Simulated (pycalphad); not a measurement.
Source of the numbers: pycalphad with the COST 507 light-alloy database (1999); pressure 1 atm. The data set is of 1999 and partly superseded. Phase fractions are per mole of atoms. Kinetics are ignored, which matters at the lower temperatures.

Q: Give the equilibrium state of Mg-1.268Al-4.848Li (wt.%) at 450 K.

A: hcp, fraction 0.979, with 0.10 Al, 4.6 Li wt.%; ALLI, fraction 0.021, with 70.9 Al, 20.7 Li wt.%.

Q: Give the equilibrium state of Mg-1.268Al-4.848Li (wt.%) at 870 K.

A: hcp, fraction 0.581, with 0.57 Al, 4.1 Li wt.%; liquid, fraction 0.419, with 2.3 Al, 5.9 Li wt.%.

Database names, with the compositions (at.%) that they take in these runs: ALLI: Li 50 Al 44 Mg 6.
